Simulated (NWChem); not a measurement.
Molecule: CH3ClF2OSi; SMILES C(O)[Si](F)(F)Cl

```xyz
9

O      0.4512     2.3613     0.2479
C     -0.4899     1.5835    -0.4896
Si    -0.4240    -0.2309    -0.0074
F     -0.9103    -0.4785     1.4941
F     -1.3592    -1.1169    -0.9580
Cl     1.5127    -0.9092    -0.1703
H      1.3440     2.0822    -0.0114
H     -0.3699     1.6994    -1.5789
H     -1.4801     1.9813    -0.2403
```
Atoms are numbered in this order, from 1.

Program: NWChem. Pople sets run with spherical d functions. The geometry was optimised at B3LYP/6-31G* (spherical d). Atomic charges in e: unrestrained fits to the electrostatic potential beside Mulliken populations; buried atoms are poorly determined by the fit.

For level B3LYP/def2-SVP:

```
Item          Result
------------  ------
Mulliken O1    -0.32
Mulliken C2    -0.03
ESP Si3         0.77
Mulliken Si3    0.93
Mulliken F4    -0.30
Mulliken F5    -0.31
```

Problem. What are these values for level Hartree-Fock/6-31G*?

Solution. 
| Item | Value |
|---|---|
| Mulliken O1 | -0.76 |
| Mulliken C2 | -0.28 |
| ESP Si3 | 1.00 |
| Mulliken Si3 | 1.53 |
| Mulliken F4 | -0.50 |
| Mulliken F5 | -0.51 |
